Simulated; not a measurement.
# Habitual settings against a tight run: InHg (R-3m, 2 atoms in the cell)

Self-consistent single point.

```yaml
crystal:
  lattice:
    - [1.78727, 1.03188, 4.34886]
    - [-1.78727, 1.03188, 4.34886]
    - [0.00000, -2.06376, 4.34886]
  atoms:
    - { symbol: In, position: [0.50000, 0.50000, 0.50000] }
    - { symbol: Hg, position: [0.00000, 0.00000, 0.00000] }
```

Level of theory: PBEsol, default PAW files made with PBE (plane waves).

Base settings: basis.ecutwfc = 420 eV; kpoints.mp_grid.grid = 11 11 11; hamiltonian.xc = pbesol; hamiltonian.pseudopotentials = {kind: paw} (the program's default PAW files); scf.occupations.method = cold; scf.occupations.width = 0.1 eV.

Tight run (finer mesh or higher cutoff; not a proven limit): basis.ecutwfc: 420 eV → 590 eV; kpoints.mp_grid.grid: 11 11 11 → 15 15 15; scf.convergence.dr2_threshold: default (1e-07 eV) → 1e-09 eV. It gave Fermi level (on the code's own zero) 12.93 eV; pressure 0.90 GPa.

Quick runs, as changes from the base:
- A: the base itself
- B: basis.ecutwfc: 420 eV → 335 eV; kpoints.mp_grid.grid: 11 11 11 → 2 2 2; scf.convergence.dr2_threshold: default (1e-07 eV) → 0.0001 eV
- C: basis.ecutwfc: 420 eV → 250 eV; kpoints.mp_grid.grid: 11 11 11 → 3 3 3; hamiltonian.xc: pbesol → lda; kpoints.mp_grid.shift: default → 0.5 0.5 0.5; scf.convergence.dr2_threshold: default (1e-07 eV) → 0.0001 eV [LDA (PW92)]
- D: kpoints.mp_grid.grid: 11 11 11 → 4 4 4; scf.occupations.method: cold → gaussian; scf.occupations.width: 0.1 eV → 0.272 eV; scf.convergence.dr2_threshold: default (1e-07 eV) → 0.0001 eV
- E: basis.ecutwfc: 420 eV → 210 eV; kpoints.mp_grid.grid: 11 11 11 → 4 4 4; kpoints.mp_grid.shift: default → 0.5 0.5 0.5
- F: basis.ecutwfc: 420 eV → 210 eV; kpoints.mp_grid.grid: 11 11 11 → 2 2 2; scf.occupations.method: cold → gaussian; scf.occupations.width: 0.1 eV → 0.272 eV; kpoints.mp_grid.shift: default → 0.5 0.5 0.5; scf.convergence.dr2_threshold: default (1e-07 eV) → 0.001 eV

Energies are extrapolated to zero smearing width, which holds to low order in the width alone.

Dashes: energy of C, another energy zero.

† marks runs with another functional, U, potentials or spin treatment: their distance from the tight run is not a convergence error alone.

The count of work is k-points × plane waves × bands × iterations; it is no time. 

Pressures in the table are the program's without its Pulay estimate, at a fixed set of plane waves; the tight run's value above holds the estimate.

The starting cell comes from a database of computed structures (which also holds hypothetical and non-ambient phases and stackings), without a prior relaxation at this level. Its lattice was rescaled by a random factor within 2.5 % of one.

```
run  energy less tight (meV/atom)  pressure less tight (GPa)  count of work / tight
---  ----------------------------  -------------------------  ---------------------
A                             1.2                       0.01                   0.22
B                          -280.8                      -7.90                 0.0031
C†                              –                     -58.55                 0.0036
D                             6.6                       0.63                  0.017
E                          6334.0                    -226.55                 0.0054
F                          5848.9                    -233.66                0.00092
```

Among the runs at the tight run's level, the energy misses run from 1.2 to 6334.0 meV/atom.

Keys are those of the program.
